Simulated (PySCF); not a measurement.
Gas-phase reaction: GeH2Cl2 + 2 HCl → GeH4 + 2 Cl2

Method: PySCF energies plus ideal-gas RRHO corrections (1 bar). † marks an energy on the PBE0/def2-TZVP geometry and frequencies; other levels use their own. MP2 and CCSD(T) freeze the core. 6-31G* has spherical d functions here. All species are closed-shell singlets. B3LYP is the form with VWN-RPA correlation. Ge: all electrons, no relativistic terms. MP2 isn't extrapolated to the basis-set limit. CCSD(T) isn't extrapolated to the basis-set limit.

| level | ΔH°(298 K), kJ |
|---|---|
| B3LYP/6-31G* | 464 |
| B3LYP/def2-TZVP† | 458 |
| BLYP/def2-TZVP† | [?] |
| CCSD(T)/def2-TZVPP† | 495 |
| HF/def2-TZVP† | [?] |
| MP2/def2-SVP† | 540 |
| PBE/def2-TZVP† | [?] |
| ωB97M-V/def2-TZVP† | [?] |
| ωB97X-V/def2-TZVP† | 480 |

**Question.** Some entries are withheld; supply them.

**Answer.** 
- BLYP/def2-TZVP†, ΔH°(298 K), kJ: 436
- HF/def2-TZVP†, ΔH°(298 K), kJ: 516
- PBE/def2-TZVP†, ΔH°(298 K), kJ: 446
- ωB97M-V/def2-TZVP†, ΔH°(298 K), kJ: 475
